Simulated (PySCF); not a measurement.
Gas-phase reaction: BH₂Cl ⇌ BH₂ + Cl

Energies from PySCF (xtb for GFN2), thermal terms from the rigid-rotor harmonic-oscillator model, ideal gas at 1 bar. † marks an energy on the PBE0/def2-TZVP geometry and frequencies; other levels use their own. CCSD(T) freezes the core. 6-31G* has spherical d functions here. Open shells (unrestricted): BH₂ (multiplicity 2), Cl (multiplicity 2); the rest are closed-shell singlets. GFN2 has no spin-polarisation term. Spin-orbit splitting is ignored; it lowers the true energy and changes the entropy of Cl. BH₂Cl: computed as isolated molecules; such fragments, hydroxides, amides, oligomers or adducts are transient or little studied in the gas. CCSD(T) isn't extrapolated to the basis-set limit.

| level | ΔH°(298 K), kJ |
|---|---|
| BLYP/def2-TZVP† | [?] |
| CCSD(T)/def2-SVP† | [?] |
| CCSD(T)/def2-TZVPP† | 513 |
| GFN2-xTB | 554 |
| HF/6-31G* | [?] |
| M06-2X/def2-TZVP† | 525 |
| PBE0/def2-SVP† | [?] |
| r2SCAN/def2-TZVP† | 517 |
| LDA/def2-TZVP† | 603 |

Task: Some entries are withheld; supply them.

Result: 
- BLYP/def2-TZVP†, ΔH°(298 K), kJ: 505
- CCSD(T)/def2-SVP†, ΔH°(298 K), kJ: 504
- HF/6-31G*, ΔH°(298 K), kJ: 390
- PBE0/def2-SVP†, ΔH°(298 K), kJ: 527
